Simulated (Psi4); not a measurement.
Psi4 1.11, MP2/cc-pvdz, freeze_core True: Mg(mal)2(dme) (C[O]1CC[O](C)->[Mg]<-123([O]C=CC=[O]->2)[O]C=CC=[O]->3), 33 atoms. The geometry is a generated start, not checked to be a minimum at this level.

- task = energy
- method = mp2
- basis = cc-pvdz
- freeze_core = true
- scf_type = df (default)
- guess = auto, which took SAD (default)
- diis_max_vecs = 10 (default)
- scf_initial_accelerator = adiis (default)
- e_convergence = 1e-08 (default)
- d_convergence = 1e-08 (default)
- basis functions = 322

On 4 threads. Build: conda-forge: OpenMP (LLVM), MKL, Libint2. Each setting ran once; only counts and results are compared.

Values of memory tried: 8 GB, 4 GB, 2 GB, 1 GB, 0.5 GB, 0.3 GB.

Q: How low can the memory setting go, and what changes on the way?

A: It runs down to 0.3 GB, the lowest tried, with the same result. At 8 GB: SCF: fitted integrals in core. From 0.5 GB down: SCF: fitted integrals on disk.

```csv
memory,path,peak memory
8 GB,SCF: fitted integrals in core,2.1 GiB
4 GB,SCF: fitted integrals in core,2.1 GiB
2 GB,SCF: fitted integrals in core,1.7 GiB
1 GB,SCF: fitted integrals in core,1.3 GiB
0.5 GB,SCF: fitted integrals on disk,0.88 GiB
0.3 GB,SCF: fitted integrals on disk,0.72 GiB
```

Peak memory is the kernel's count for the largest process, libraries included and scratch files not. The peak passes the setting at 1 GB, 0.5 GB, 0.3 GB: it is no hard cap.
